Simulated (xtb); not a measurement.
disilanyl anion (H₅Si₂), SMILES [SiH2-][SiH3], charge -1. All values are semi-empirical tight-binding results from xtb (GFN2-xTB unless named), good for trends rather than for accurate numbers. Geometry: GFN2-xTB.

```
Item                                               Value
----------------------------------------  --------------
point group as xtb finds it                           Cs
orbital gap                                      3.21 eV
zero-point energy                          22.4 kcal/mol
G − E(el) at 298.15 K (modified RRHO)       6.0 kcal/mol
static polarisability (D4 model)              82.5 bohr³
solvation energy, GFN2-xTB/ALPB(water)    -57.9 kcal/mol
solvation energy, GFN2-xTB/ALPB(benzene)  -43.2 kcal/mol
```
